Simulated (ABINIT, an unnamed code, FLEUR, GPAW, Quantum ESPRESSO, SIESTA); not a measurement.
**One structure in several programs: NbRu (P1, 2 atoms in the cell)**

Self-consistent single point.

```
NbRu
1.0
    3.18649     0.00000     0.00000
    0.00000     3.18649     0.00000
    0.00000     0.00000     3.18649
Nb Ru
1 1
Cartesian
 -0.03795   0.04041   0.03030
  1.63120   1.55284   1.56294
```

Shared settings, as the unnamed code writes them: kpoints.mp_grid.grid = 3 3 3; scf.occupations.method = gaussian; scf.occupations.width = 0.136 eV. Potentials and cutoffs stand in the table.

```tsv
code	model	pressure (GPa)	largest force (eV/Å)	cutoff
ABINIT	LDA (PW92), norm-conserving pseudopotentials (PseudoDojo nc-sr-04 LDA standard)	-14.83	0.108	1197 eV
SIESTA	LDA PW92, numerical atomic orbitals TZP, PseudoDojo LDA standard norm-conserving potentials (rewritten from UPF to PSML)	-16.32	0.115	grid 400 Ry
unnamed code	LDA (PW92), PAW files made with PBE	-15.19	0.117	420 eV
GPAW	LDA (Perdew-Wang 92), GPAW PAW datasets LDA (gpaw-data 1.0.1)	-16.14	0.140	600 eV
FLEUR	LDA (Perdew-Zunger), all-electron FLAPW (FLEUR), scalar-relativistic valence	–	0.103	Kmax 4 1/bohr
Quantum ESPRESSO	LDA (PZ), GBRV 1.5 ultrasoft (LDA) pseudopotentials	-15.30	0.113	40 Ry
```

A dash marks a value that a program does not give, or that is left out as unsure.

On the unnamed code's run: spin polarisation is off.

The spread over the programs that give each value: pressure within 1.49 GPa; largest force within 0.037 eV/Å.

SIESTA uses small atom-centred bases, whose incompleteness enters pressures, forces and empty levels differently from a plane-wave cutoff. FLEUR treats all electrons, but the usual bases taken here (sphere radii, linearisation, local orbitals, empty states) were not tested for convergence, so the values are no reference for the others. The unnamed code's pressure is given at a fixed set of plane waves, as the other plane-wave codes print theirs; with its correction for the finite basis it is -15.09 GPa. The same LDA comes in different parametrisations, which differ slightly. In the pressure, SIESTA (by 1.07) lies more than 1 GPa from the median of the plane-wave programs.

On the base mesh (8 8 8) the same programs gave: the unnamed code pressure -13.79 GPa; Quantum ESPRESSO pressure -13.89 GPa; ABINIT pressure -13.44 GPa; GPAW pressure -14.71 GPa; SIESTA pressure -14.99 GPa.

The values differ from the base mesh's, so the mesh still matters here: the table compares the programs at equal settings.

The starting cell comes from a database of computed structures (which also holds hypothetical and non-ambient phases and stackings), without a prior relaxation at this level. Its atoms were displaced at random from the sites of space group no. 221.

Left out of this page: CP2K (on another mesh); Elk (not drawn, or without a comparable value).

Keys are those of the unnamed code.
